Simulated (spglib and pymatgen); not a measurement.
Film: CoMoP, Pnma (No. 62), a = 5.7818 Å, b = 3.7132 Å, c = 6.6708 Å, α = β = γ = 90.00°.

Substrate: ZnO, P6₃mc (No. 186), a = b = 3.2373 Å, c = 5.2221 Å, α = β = 90.00°, γ = 120.00°; face (001).

Problem. Find a small coincidence cell for low-index faces of CoMoP on ZnO (001), and its misfit.

Solution. This is not unique; one that fits is lattice matching after Zur and McGill, cells up to 250 Å², about 3 % in length and 1 % in angle, strain as put on the film; geometry alone, chemistry at the interface ignored.

| film face | film meshes | substrate meshes | area (Å²) | side 1 (Å) | side 2 (Å) | angle (°) | strain 1 (%) | strain 2 (%) |
|---|---|---|---|---|---|---|---|---|
| (100) | 3 | 8 | 72.6 | 6.47 | 11.21 | 90.0 | -2.9 | +0.7 |
| (010) | 2 | 8 | 72.6 | 8.57 | 8.57 | 81.8 | -3.0 | -3.0 |
| (001) | none | – | – | – | – | – | – | – |
| (110) | 4 | 20 | 181.5 | 6.47 | 28.04 | 90.0 | -2.9 | +2.0 |

ZnO: The structure is the DFT-relaxed one (GGA, GGA+U or r2SCAN) of Materials Project entry mp-2133.

Structure: Materials Project mp-22262, relaxed with DFT. (spglib and pymatgen; tolerance 0.01 Å.)
